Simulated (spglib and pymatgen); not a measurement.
**LuZnSn2: a form to analyse**

The cell below is in an arbitrary setting: basis, origin, orientation and order of atoms are not standard.

```
LuZnSn2
1.0
   -4.32791     4.32791     9.74529
   -4.32791     0.00000     9.74529
    4.32791     4.32791     0.00000
Lu Sn Zn
2 4 2
Direct
  0.41018   0.40298   0.37374
  0.90866   0.40602   0.37526
  0.34942   0.52450   0.93450
  0.15942   0.40450   0.62450
  0.15942   0.40450   0.12450
  0.96942   0.28450   0.81450
  0.65942   0.40450   0.62450
  0.65942   0.40450   0.12450
```

**Question.** Determine the space group and list the independent atoms.

**Answer.** Tetragonal, point group 4/mmm, Pearson symbol tP8; the primitive cell holds 8 atoms. Sites, in one of the equivalent choices of origin:

Space group P4/nmm, origin choice 1 (No. 129); a = 4.3279 Å, b = 4.3279 Å, c = 9.7453 Å, α = 90.00°, β = 90.00°, γ = 90.00°

```csv
atom,site,symmetry,x,y,z
Lu,2c,4mm,0.5000,0.0000,0.2492
Zn,2b,-4m2,0.5000,0.5000,0.5000
Sn,2a,-4m2,0.0000,0.0000,0.0000
Sn,2c,4mm,0.0000,0.5000,0.3100
```

Coordinates from mp-1079133 of the Materials Project (computed, not measured). Worked out with spglib and pymatgen to 0.01 Å.
